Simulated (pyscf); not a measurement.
This saddle point was located with ωB97X-D3(BJ)/def2-SVP in PySCF.

```
Si
O 1 1.6352
H 2 0.9691 1 112.34
O 1 1.6418 2 128.54 3 -70.33
H 4 0.9669 1 110.09 2 -102.03
O 1 1.6671 2 102.83 3 173.18
H 6 0.9632 1 114.81 2 -14.14
O 1 1.8345 2 112.57 3 72.86
H 8 0.9706 1 116.04 2 154.33
H 8 1.0320 9 115.36 1 -118.05
Br 10 1.9858 8 133.09 9 137.75
```
Charge 0, spin multiplicity 1.

Surface: singlet, charge 0. Lowest wavenumbers (cm⁻¹): 165i, 128, 139, 238, 288.

Q: What reaction is this the transition state of?

A: orthosilicic acid (HO–Si(OH)(OH)–OH) + hydrogen bromide (HBr) <-> HO–Si(OH)(OH)–Br + water (H₂O), a four-centre exchange read from left to right: O–Si, Br–H broken and Br–Si, H–O formed. At ωB97M-D3(BJ)/def2-TZVP it lies +0.63 eV from the left side and +0.39 eV from the right (each side as separated species at their lowest minima found). On the reactant side the descent ends in a complex, 0.27 eV under the separated species and 0.82 eV under the saddle at ωB97X-D3(BJ)/def2-TZVP. On the product side the descent ends in an adduct with a O–Si contact (not fully relaxed), 0.02 eV under the separated species and 0.48 eV under the saddle at ωB97X-D3(BJ)/def2-TZVP. What is counted as broken (O–Si) persists as a longer contact in the product adduct; parting that adduct is a step of its own. This is the saddle that the search found; another between the same sides may lie lower. Elements up to Kr have no core potential and no relativistic terms here.
